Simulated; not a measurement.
DFT, PBE, plane waves, the program's default PAW files: Sb, long cell, atoms displaced (from the phase in space group 229, mp-7761) (Sb16), 16 atoms. Basis and mesh were picked for this test and aren't claimed converged.

| Item | Result |
|---|---|
| cell | 3.24, 3.24, 51.86 Å; 109.5, 109.5, 109.5° |
| distance to the nearest atom | 3.15 to 3.25 Å |
| task | single point |
| k mesh | 6×6×1 |
| hamiltonian.xc | pbe |
| kind of files | paw |
| scf.occupations.method | fermi_dirac |
| scf.occupations.width | 0.05 eV |
| scf.initial_density.chi_scale | 0.1 |
| output.forces | true |
| binding of workers (--pin) | off |
| k-point pools (--kpoint-pools) | 1 |
| memory maximum (--max-ram) | 8GiB |
| accuracy | medium (default) |
| basis.precision | auto (default) |
| basis.xc_grid | 2 (default) |
| scf.eigensolver.kind | auto (default) |
| scf.convergence.dr2_threshold | 4.19409e-07 (default) |
| scf.lower_state_search | light (default) |
| k-points after symmetry | 20 |
| bands at the start | 136 |
| electrons | 240 |
| plane waves at Γ | 8287 |
| cutoff (eV) | 420 |
| FFT grid | 24×24×360 |
| symmetry operations | 1 |

Settings of this run: scf.mixing.algorithm = broyden, scf.mixing.preconditioner = none, scf.algorithm = auto; 4 threads.

```
iteration  dr2 (eV)     Hψ
---------  --------  -----
1           4.01e-1  10336
2            3.13e0   5713
3            1.45e2   5964
4            4.04e1   6151
5            1.05e2   6255
6            2.93e1   5932
7            5.62e0   5567
8            1.32e0   3848
9           1.36e-1   3604
10          3.44e-2   3006
11          2.08e-1   3113
12          6.53e-3   2994
13          9.15e-1   3225
14          1.04e-1   3110
…                 …      …
22          3.91e-4   3110
23          8.14e-4   2868
24          1.77e-3   2864
25          7.00e-3   2834
26          1.10e-3   2796
27          1.40e-3   2648
28          3.33e-4   2677
29          8.44e-5   2648
…                 …      …
35          4.81e-4   2856
36          1.03e-5   2916
37          4.34e-5   2702
38          6.63e-6   2847
39          2.71e-6   2715
40          1.69e-6   2765
41          2.44e-6   2780
42          1.86e-7   8158
```

It converged after 42 SCF iterations (all cycles of the run, searches included).

Q: Which change of one setting makes this cycle converge in far fewer steps?

A: One answer among several that fit: scf.mixing.preconditioner = auto (default) (8 SCF iterations (all cycles of the run, searches included)) or scf.mixing.preconditioner = kerker (8 SCF iterations (all cycles of the run, searches included)), all else kept. The other changes of this size gave: scf.mixing.algorithm = auto (default) (31). With more settings changed, the fewest of all runs of this system: scf.mixing.preconditioner = auto (default), scf.mixing.beta = 1 (6). The first change moves the result by: energy under 0.001 meV/atom, forces (largest component) 0.022 meV/Å. Counts are of single runs.

Keys are those of the program.
